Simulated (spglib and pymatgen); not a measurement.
# Sr$_{2}$CuGe$_{2}$O$_{7}$ in P-42₁m

```cif
data_Cu2Ge4O14Sr4
_chemical_formula_sum 'Sr4 Cu2 Ge4 O14'
_space_group_name_H-M_alt 'P-421m'
_space_group_IT_number 113
_space_group_name_Hall 'P -4 2ab'
_cell_length_a 8.38506
_cell_length_b 8.38506
_cell_length_c 5.28057
_cell_angle_alpha 90.000
_cell_angle_beta 90.000
_cell_angle_gamma 90.000
loop_
_atom_site_label
_atom_site_type_symbol
_atom_site_symmetry_multiplicity
_atom_site_Wyckoff_symbol
_atom_site_fract_x
_atom_site_fract_y
_atom_site_fract_z
_atom_site_occupancy
Sr1 Sr 4 e 0.16527 0.33473 0.01091 1
Cu1 Cu 2 b 0.50000 0.50000 0.50000 1
Ge1 Ge 4 e 0.35928 0.14072 0.46750 1
O1 O 8 f 0.18056 0.08636 0.31242 1
O2 O 4 e 0.13449 0.63449 0.20315 1
O3 O 2 c 0.50000 0.00000 0.32563 1
```

Q: How many optical modes are there at Γ, of which symmetry, and which show in IR and Raman spectra?

A: Point group -42m, 24 atoms in the primitive cell, 72 modes. Γ = 10A1 + 6A2 + 7B1 + 11B2 + 19E. Acoustic: B2 + E. IR active: 10B2 + 18E. Raman active: 10A1 + 7B1 + 10B2 + 18E. Silent: 6A2. (Labels as in phonopy's character tables, standard setting.)

Coordinates from mp-17265 of the Materials Project (computed, not measured). (spglib and pymatgen; tolerance 0.01 Å.)
